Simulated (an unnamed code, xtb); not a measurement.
One start, two levels: [GeH3(tBu)]+, ligands placed rigidly round Ge1: trigonal monopyramidal.

```xyz
17

Ge    -0.6023    -1.2816    -1.3501
C      0.0173     0.0316     0.0322
C     -1.0803     1.0631     0.2713
C      1.2790     0.7304    -0.4625
C      0.3133    -0.7076     1.3328
H     -0.6813    -0.1804    -2.3608
H     -1.7975    -1.6099    -0.5025
H      0.6699    -2.0565    -1.1840
H     -0.7632     1.7948     1.0173
H     -1.3151     1.5957    -0.6495
H     -1.9877     0.5802     0.6324
H      1.0810     1.2683    -1.3895
H      2.0727     0.0059    -0.6491
H      1.6367     1.4464     0.2775
H      1.1101    -1.4390     1.1904
H     -0.5773    -1.2335     1.6845
H      0.6247    -0.0078     2.1094
```
Charge +1, spin multiplicity 2.

With GFN2-xTB in xtb the first stationary point (minimum) lies 16.0 kcal/mol below the start; the intended bonds are there, in a shape that is four-coordinate with largest angles of 115° and 115°; point group C3v.

Problem. What does PBE0/def2-TZVP, unrestricted (unnamed code) give from the same start?

Solution. The same connectivity: the first stationary point (minimum) lies 23.8 kcal/mol below the start; the intended bonds are there, in a shape that is four-coordinate with largest angles of 117° and 117°; point group C3v.
Distances (Å): Ge1–C2 2.301, Ge1–H6 1.524, Ge1–H7 1.524, Ge1–H8 1.524, C2–C3 1.493, C2–C4 1.493, C2–C5 1.493, C3–H9 1.103, C3–H10 1.091, C3–H11 1.091, C4–H12 1.091, C4–H13 1.091, C4–H14 1.103, C5–H15 1.091 (the first ones only); angles (°): C2–Ge1–H6 100.2, C2–Ge1–H7 100.2, C2–Ge1–H8 100.1, H6–Ge1–H7 117.0, H6–Ge1–H8 117.0, H7–Ge1–H8 117.0, Ge1–C2–C3 99.9, Ge1–C2–C4 99.9, Ge1–C2–C5 99.9, C3–C2–C4 117.1, C3–C2–C5 117.1, C4–C2–C5 117.1, C2–C3–H9 106.6, C2–C3–H10 113.4 (the first ones only). GFN2-xTB: This xTB method has no spin polarisation; the multiplicity only sets the occupations.
PBE0: <S²> = 0.75. Bonds are judged by distance (1.2 times the sum of covalent radii, 1.32 for bridging hydrogen, 1.5 where pieces are held stiffly; atoms across a flat four-ring of two O, N, S or halogen bridges, and doubly bridged s-block atoms, are not joined).
